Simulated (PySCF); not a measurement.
Gas-phase reaction: SnH2Cl2 + O → SnO + 2 HCl

Energies from PySCF (xtb for GFN2), thermal terms from the rigid-rotor harmonic-oscillator model, ideal gas at 1 bar. † marks an energy on the PBE0/def2-TZVP geometry and frequencies; other levels use their own. MP2 and CCSD(T) freeze the core. Open shells (unrestricted): O (multiplicity 3); the rest are closed-shell singlets. GFN2 has no spin-polarisation term. Spin-orbit splitting is ignored; it lowers the true energy and changes the entropy of O. B3LYP is the form with VWN-RPA correlation. Sn: scalar-relativistic def2 core potential, no spin-orbit coupling. SnH2Cl2: computed as isolated molecules; such fragments, hydroxides, amides, oligomers or adducts are transient or little studied in the gas. MP2 isn't extrapolated to the basis-set limit. CCSD(T) isn't extrapolated to the basis-set limit. Warning, large T1 diagnostic: SnO (CCSD(T)/def2-SVP†).

| level | ΔH°(298 K), kJ |
|---|---|
| B3LYP/def2-TZVP† | [?] |
| CCSD(T)/def2-SVP† | [?] |
| GFN2-xTB | -625 |
| M06-2X/def2-TZVP† | [?] |
| MP2/def2-TZVPP† | -278 |
| PBE0/def2-SVP† | -166 |
| PBE0/def2-TZVP | -193 |

Problem. Some entries are withheld; supply them.

Solution. 
- B3LYP/def2-TZVP†, ΔH°(298 K), kJ: -236
- CCSD(T)/def2-SVP†, ΔH°(298 K), kJ: -186
- M06-2X/def2-TZVP†, ΔH°(298 K), kJ: -176
